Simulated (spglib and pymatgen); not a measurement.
## NbVNi in Amm2

Space group Amm2 (No. 38); a = 8.0692 Å, b = 4.8951 Å, c = 8.4667 Å, α = β = γ = 90.00°

```
atom  site  symmetry       x       y       z
----  ----  --------  ------  ------  ------
Nb      4c       .m.  0.1840  0.0000  0.3244
Nb      4c       .m.  0.3046  0.0000  0.6590
V       2a       mm2  0.0000  0.0000  0.8445
V       4e       m..  0.5000  0.2469  0.4134
V       2b       mm2  0.5000  0.5000  0.6715
Ni      4c       .m.  0.2443  0.0000  0.9999
Ni      4d       m..  0.0000  0.2547  0.0953
```

Problem. Decompose the zone-centre vibrations into irreducible representations and say which are IR or Raman active.

Solution. Point group mm2, 12 atoms in the primitive cell, 36 modes. Γ = 12A1 + 5A2 + 10B1 + 9B2. Acoustic: A1 + B1 + B2. IR active: 11A1 + 9B1 + 8B2. Raman active: 11A1 + 5A2 + 9B1 + 8B2. Silent: none. (Labels as in phonopy's character tables, standard setting.)

The structure is the DFT-relaxed one (GGA, GGA+U or r2SCAN) of Materials Project entry mp-1220599. (spglib and pymatgen; tolerance 0.01 Å.)
